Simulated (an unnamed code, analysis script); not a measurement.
**Free-standing triangular Ti monolayer, spacing 2.904 Å: E(M) from dE/dM**

For a free-standing triangular Ti monolayer, spacing 2.904 Å, rebuild E(M) from the holding fields alone, and find where a free run should settle.

Program: the unnamed code. Level of theory: PBE, PAW set soft_2. Results are calculated unless marked as measured.

### 1. The starting structure

The cell holds 1 atom: 1 Ti. Its edges and angles: a = 2.904 Å, b = 2.904 Å, c = 14.000 Å, α = 90.0°, β = 90.0°, γ = 120.0°. An idealised lattice of chosen spacing, in vacuum. Vacuum lies along c.

### 2. One of the runs

File input.yaml:

```yaml
crystal:
  lattice:
    - [2.904, 0.0, 0.0]
    - [-1.452, 2.514938, 0.0]
    - [0.0, 0.0, 14.0]
  atoms:
    - { symbol: Ti, position: [0.0, 0.0, 0.5], spin: 0.26 }
magnetization:
  spin_polarized: true
  initial_magnetization: 0.26
  spin_locking: { lock_magnetization: hard }
kpoints:
  mp_grid: { grid: [21, 21, 1] }
hamiltonian:
  xc: pbe
scf:
  occupations: { method: fermi_dirac, width: 0.1 }
  max_iter: 120
  convergence: { dr2_threshold: 1.0e-08 }
basis:
  ecutwfc: 420.0
```

On the command line:

```
> dft run input.yaml --threads 1 --pin off --max-ram 3072MiB --backend cpu --events-out ev --progress --plain --runs-dir out
```

Numbers of over 12 decimals in the logs are rounded to 6 here.

What it wrote:

```text
Engine: dft, aarch64-unknown-linux-gnu
Pseudopotentials: kind: paw
Pseudopotential: Ti, paw, valence charge 12, recommended cutoff 420 eV (normal), Ti.paw
Functional definition: PBE
  parameter kappa = 0.804
  parameter beta = 0.066725
  exchange = pbe_x(kappa = kappa, mu = beta*pi^2/3)
  correlation = pbe_c(beta = beta)
Crystal: 1 atoms, lattice volume = 102.247 Å³
Basis set: ecut = 420 eV, 2015 PW (Γ)
[...]
E_nonlocal   = 10.306078
  E_hartree    = 1892.959801
  E_xc         = -94.834798
  E_vxc        = -118.352169  (∫ρ·V_xc dr)
  E_paw        = -1048.232168  (= ΣΔE_a)
  E_vpaw       = -171.884402  (= ΣTr[D̂ρ^β])
  E_aug_tail   = 0.000115  (compensation charges beyond the density's cutoff)
  E_ewald      = 576.956272
  E_smearing   = -0.124847  (= −TS)
  E_closure    = 0.000000  (closes the sum)
  Σ components = -2497.658518   (vs F -2497.658518, Δ=0.00e0)
[key lines of the parts left out:]
SCF converged after 12 iterations
Magnetization: 0.2600 μB (6.1300 up, 5.8700 down)
Free energy (F): -2497.658518 eV
Fermi energy:    -0.989078 (↑ -1.001776, ↓ -0.976381) eV
```

It took 7.5 s on 1 thread of Arm Neoverse V1, shared host; peak memory 0.38 GiB.

### 3. The table

The runs differ in the fixed total moment M alone. Energies count from a run without spin. The field is B = (E_F↑ − E_F↓)/2μB.

| M (μB a cell) | E (meV a cell) | B (T) |
| --- | --- | --- |
| 0.26 | -1.67 | -219 |
| 0.519 | -6.46 | -414 |
| 0.779 | -13.87 | -558 |
| 1.038 | -22.70 | -594 |
| 1.298 | -30.83 | -459 |
| 1.557 | -36.07 | -239 |
| 1.817 | -37.83 | 26 |
| 2.076 | ? | 617 |
| 2.336 | -12.00 | 2600 |

Wanted: E at M = 2.076 μB.

### 4. The relation

Moving δN electrons from the down to the up channel costs (E_F↑ − E_F↓) δN and raises M by 2 μB δN, so dE/dM = (E_F↑ − E_F↓)/2μB = B, and one tesla is 0.05788 meV per μB. Between neighbours the trapezoid rule gives ΔE ≈ ½ (B₁ + B₂) ΔM × 0.05788:

| from M | to M | ΔE by the rule (meV) | ΔE of the runs (meV) |
| --- | --- | --- | --- |
| 0.26 | 0.519 | -4.75 | -4.79 |
| 0.519 | 0.779 | -7.32 | -7.41 |
| 0.779 | 1.038 | -8.64 | -8.82 |
| 1.038 | 1.298 | -7.92 | -8.13 |
| 1.298 | 1.557 | -5.23 | -5.25 |
| 1.557 | 1.817 | -1.60 | -1.75 |
| 1.817 | 2.076 | 4.82 | ? |
| 2.076 | 2.336 | 24.20 | ? |

So E(2.076) ≈ -37.83 + ½ × (26 + 617) × 0.259 × 0.05788 = -33.01 meV.

### 5. Where the field vanishes

B changes sign from negative to positive between 1.557 and 1.817 μB, a minimum of E. Linear interpolation puts B = 0 at M = 1.557 + 239 × 0.26 / 265 = 1.79 μB.

### 6. What came out

* predicted energy: -33.0 meV
* computed energy: -33.8 meV
* moment at B = 0, by hand and by a free run: 1.79 and 1.80 μB

The rule predicts -33.01 meV, and the run gave -33.78 meV; the trapezoid rule takes B as linear between the points. A free run settled at 1.80 μB, against 1.79 μB by hand. Only parallel starts were used; spin–orbit coupling and spin fluctuations are left out. Energies are free energies at a smearing of 0.1 eV, and with partly filled levels differences shift, at times strongly, as the smearing goes to zero. The cell was taken as built, with atoms unrelaxed.

[Logs and program files are shortened in this print: banners, set-up blocks, solver, clock and traceback lines can be left out without a mark of their own.]

[Logs are printed without paths, hosts, clocks, repeated set-up lines and the standing remarks that a program may print on its own settings, such as how far it seeks lower states.]

[Hosts, paths, dates, database ids (printed as entryN), source tags and the programs' standing remarks are cut or masked in the printed files.]
